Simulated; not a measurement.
Unnamed-code run on BN (F-43m, 2 atoms in the cell): self-consistent single point.

Method of the run: PBEsol, default PAW files made with PBE (plane waves; the unnamed code).

```xyz
2
Lattice="0.0000 1.8485 1.8485 1.8485 0.0000 1.8485 1.8485 1.8485 0.0000" Properties=species:S:1:pos:R:3 pbc="T T T"
B      0.0000     0.0000     0.0000
N      2.7728     2.7728     2.7728
```

Reference input (self-consistent single point, DFT, PBEsol, plane waves, harder PAW files (source: dft) made with PBE): basis.ecutwfc = 870 eV; kpoints.mp_grid.grid = 8 8 8; hamiltonian.xc = pbesol; hamiltonian.pseudopotentials = {kind: paw, source: dft}; scf.occupations.method = fixed. This run's input differs from it in these lines:

Input for the unnamed code:
```diff
@@ -9,4 +9,2 @@
     - { symbol: N, position: [0.75000000, 0.75000000, 0.75000000] }
-basis:
-  ecutwfc: 870.0 eV
 kpoints:
@@ -15,3 +13,3 @@
   xc: pbesol
-  pseudopotentials: { kind: paw, source: dft }
+  pseudopotentials: { kind: paw }
 scf:
```

The program printed (abridged):

```
SCF iter   1: F=—  HF=-533.762088 eV  |F-HF|=—  |Δ(HF+E_count)|=         —  Δρ=8.02e-3  dr2=6.62e-3  ethr=1.77e-3  ⟨swp⟩=3.7  Hψ=1312  notcnv=0  defer=47
all-band conjugate gradients solve this SCF's bands
preconditioner: auto → none
SCF iter   2: F=—  HF=-533.760204 eV  |F-HF|=—  |Δ(HF+E_count)|=   1.88e-3  Δρ=2.55e-3  dr2=6.56e-4  ethr=8.27e-5  ⟨swp⟩=2.4  Hψ=564  notcnv=0  defer=52
SCF iter   3: F=—  HF=-533.760024 eV  |F-HF|=—  |Δ(HF+E_count)|=   1.79e-4  Δρ=8.39e-4  dr2=6.93e-5  ethr=8.20e-6  ⟨swp⟩=3.0  Hψ=394  notcnv=0  defer=52
SCF iter   4: F=—  HF=-533.760017 eV  |F-HF|=—  |Δ(HF+E_count)|=   7.91e-6  Δρ=1.66e-4  dr2=2.03e-6  ethr=8.66e-7  ⟨swp⟩=2.0  Hψ=346  notcnv=0  defer=3
iter 5 did not close the SCF: its close was put off for the readings that it lacked (scf_convergence_deferred on its scf_iter line)
SCF iter   5: F=-533.760017 eV  HF=-533.760017 eV  |F-HF|=3.26e-9  |Δ(HF+E_count)|=   3.78e-7  Δρ=1.11e-5  dr2=6.65e-9  ethr=2.53e-8  ⟨swp⟩=1.9  Hψ=337  notcnv=0  defer=20
SCF iter   6: F=-533.760017 eV  HF=-533.760017 eV  |F-HF|=1.64e-11  |Δ(HF+E_count)|=   3.64e-9  Δρ=7.25e-7  dr2=1.85e-11  ethr=8.31e-11  ⟨swp⟩=3.5  Hψ=1110  notcnv=0
SCF 1 converged in 6 iterations: F = -533.760017 eV  dr2 = 1.85e-11
Free energy (F): -533.760017 eV
Internal energy: -533.760017 eV  (E = F + TS)
E sigma→0 (E₀):  -533.760017 eV
Fermi energy:    10.081765 eV
--- Forces (eV/Å), atoms counted from 1 ---
  atom   1  B     -0.00000000     0.00000000     0.00000000
  atom   2  N      0.00000000     0.00000000     0.00000000
--- Stress (GPa, compression-positive) ---
      -25.191313       0.000000      -0.000000
        0.000000     -25.191313       0.000000
       -0.000000       0.000000     -25.191313
  P = ⅓ Tr σ = -25.1913 GPa (-251.913 kbar)
  The stress holds the Pulay correction. Without it, at fixed plane waves, as pw.x and ABINIT print it: P = -26.2481 GPa
```

The run converged in 6 iterations. Against the reference run the pressure hardly changes (-25.16 to -25.19 GPa) and the gap on the mesh hardly changes (4.209 to 4.214 eV). The full log also holds: “WARN basis.ecutwfc = 420 eV, the default”. The full log also holds: “iter 5 did not close the SCF: its close was put off for the readings that it lacked (scf_convergence_deferred on its scf_iter line)”.

The starting cell comes from a database of computed structures (which also holds hypothetical and non-ambient phases and stackings), without a prior relaxation at this level. Its lattice was rescaled by a random factor within 2.5 % of one. With a pressure of about -25 GPa the cell is away from its equilibrium volume at this level. The unnamed code's pressure includes its estimate of the finite-basis (Pulay) stress. Without the estimate this run gives -26.25 GPa.
